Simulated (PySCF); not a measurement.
Gas-phase reaction: 2 SiH2F + HF → SiH4 + SiHF3

Energies from PySCF, thermal terms from the rigid-rotor harmonic-oscillator model, ideal gas at 1 bar. † marks an energy on the PBE0/def2-TZVP geometry and frequencies; other levels use their own. CCSD(T) freezes the core. Open shells (unrestricted): SiH2F (multiplicity 2); the rest are closed-shell singlets. SiH2F: computed as isolated molecules; such fragments, hydroxides, amides, oligomers or adducts are transient or little studied in the gas. CCSD(T) isn't extrapolated to the basis-set limit.

| level | ΔH°(298 K), kJ |
|---|---|
| CCSD(T)/def2-SVP† | -514 |
| PBE/def2-SVP | (withheld) |
| PBE/def2-TZVP† | -493 |
| r2SCAN/def2-TZVP† | -514 |
| ωB97X-V/def2-TZVP† | (withheld) |

Problem. Some entries are withheld; supply them.

Solution. 
- PBE/def2-SVP, ΔH°(298 K), kJ: -504
- ωB97X-V/def2-TZVP†, ΔH°(298 K), kJ: -541
